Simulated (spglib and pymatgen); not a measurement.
```
CELL_PARAMETERS angstrom
     -3.40736     3.40736     2.98845
      3.40736    -3.40736     2.98845
      3.40736     3.40736    -2.98845
ATOMIC_POSITIONS crystal
  Er 0.00000 0.00000 0.00000
  Er 0.75000 0.25000 0.50000
  P  0.25000 0.75000 0.50000
  P  0.50000 0.50000 0.00000
  O  0.16325 0.33936 0.82389
  O  0.08936 0.76547 0.67611
  O  0.51547 0.33936 0.17611
  O  0.08936 0.41325 0.32389
  O  0.58675 0.91064 0.67611
  O  0.66064 0.83675 0.17611
  O  0.23453 0.91064 0.32389
  O  0.66064 0.48453 0.82389
```

### Question
Determine the space group and list the independent atoms.

### Answer
Tetragonal, point group 4/mmm, Pearson symbol tI24; the primitive cell holds 12 atoms. Sites, in one of the equivalent choices of origin:

Space group I4₁/amd, origin choice 1 (No. 141); a = 6.8147 Å, b = 6.8147 Å, c = 5.9769 Å, α = 90.00°, β = 90.00°, γ = 90.00°

```json
[
 {"atom": "Er", "site": "4a", "symmetry": "-4m2", "x": "0.0000", "y": "0.0000", "z": "0.0000"},
 {"atom": "P", "site": "4b", "symmetry": "-4m2", "x": "0.0000", "y": "0.0000", "z": "0.5000"},
 {"atom": "O", "site": "16h", "symmetry": ".m.", "x": "0.3239", "y": "0.0000", "z": "0.0894"}
]
```

Coordinates from mp-4006 of the Materials Project (computed, not measured). By spglib and pymatgen, symprec 0.01 Å.
